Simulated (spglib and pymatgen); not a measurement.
Na₂Sm₂Ti₃O₁₀: one structure

Space group I4/mmm (No. 139); a = 3.8367 Å, b = 3.8367 Å, c = 28.6980 Å, α = 90.00°, β = 90.00°, γ = 90.00°

| atom | site | symmetry | x | y | z |
|---|---|---|---|---|---|
| Na | 4e | 4mm | 0.0000 | 0.0000 | 0.2878 |
| Sm | 4e | 4mm | 0.0000 | 0.0000 | 0.4246 |
| Ti | 4e | 4mm | 0.0000 | 0.0000 | 0.1460 |
| Ti | 2a | 4/mmm | 0.0000 | 0.0000 | 0.0000 |
| O | 8g | 2mm. | 0.0000 | 0.5000 | 0.1308 |
| O | 4e | 4mm | 0.0000 | 0.0000 | 0.2076 |
| O | 4c | mmm. | 0.0000 | 0.5000 | 0.0000 |
| O | 4e | 4mm | 0.0000 | 0.0000 | 0.0674 |

Question: Which reflections appear in the electron diffraction pattern down [210]?

Answer: one of each Friedel pair, out to 0.70 1/Å (kinematic intensities, thin crystal, no double diffraction; above 0.5 % of the strongest):

```tsv
hkl	g (1/Å)	d (Å)	I (%)
002	0.070	14.349	27
004	0.139	7.174	14
006	0.209	4.783	1.8
0 0 12	0.418	2.391	5.4
0 0 14	0.488	2.050	100
0 0 16	0.558	1.794	6.2
1 -2 3	0.592	1.689	0.9
1 -2 -3	0.592	1.689	0.9
1 -2 5	0.608	1.644	5.6
1 -2 -5	0.608	1.644	5.6
0 0 18	0.627	1.594	3.4
1 -2 7	0.632	1.583	19
1 -2 -7	0.632	1.583	19
1 -2 9	0.662	1.511	0.5
1 -2 -9	0.662	1.511	0.5
0 0 20	0.697	1.435	1.3
```

The structure is the DFT-relaxed one (GGA, GGA+U or r2SCAN) of Materials Project entry mp-15155. (spglib and pymatgen; tolerance 0.01 Å.)
